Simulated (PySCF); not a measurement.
Gas-phase reaction: HBNH + HCl + Cl ⇌ BCl₂ + NH₃

Method: PySCF energies plus ideal-gas RRHO corrections (1 bar). † marks an energy on the PBE0/def2-TZVP geometry and frequencies; other levels use their own. MP2 and CCSD(T) freeze the core. 6-31G* has spherical d functions here. Open shells (unrestricted): Cl (multiplicity 2, electronic degeneracy 6), BCl₂ (multiplicity 2); the rest are closed-shell singlets. Spin-orbit splitting is ignored; it lowers the true energy and changes the entropy of Cl. B3LYP is the form with VWN-RPA correlation. HBNH: computed as isolated molecules; such fragments, hydroxides, amides, oligomers or adducts are transient or little studied in the gas. MP2 isn't extrapolated to the basis-set limit; its ΔH°(298 K) is -138.9 kJ in def2-SVP and -161.7 kJ in def2-TZVPP. CCSD(T) isn't extrapolated to the basis-set limit; its ΔH°(298 K) is -128.6 kJ in def2-SVP and -146.4 kJ in def2-TZVPP. The harmonic model lacks anharmonicity and excited electronic states, which grow with temperature; levels with a mode under 35 cm⁻¹ are left out.

| level | ΔE electronic, kJ | ΔH°(298 K), kJ | ΔS°(298 K), J/K | ΔG°(1800 K), kJ |
|---|---|---|---|---|
| B3LYP/6-31G* | -157 | -143 | -102 | 63 |
| BLYP/def2-TZVP† | -148 | -134 | -102 | 72 |
| CCSD(T)/def2-SVP† | -143 | -129 | -102 | 78 |
| HF/6-31G* | -133 | -118 | -100 | 84 |
| HF/def2-TZVP† | -131 | -117 | -102 | 90 |
| MP2/def2-SVP† | -153 | -139 | -102 | 67 |
| PBE/def2-TZVP† | -195 | -181 | -102 | 25 |
| PBE0/def2-SVP† | -192 | -177 | -102 | 29 |
| r2SCAN/def2-TZVP† | -203 | -189 | -102 | 17 |
ΔH° is lowest at r2SCAN/def2-TZVP† and highest at HF/def2-TZVP†. No reference value is set beside these.
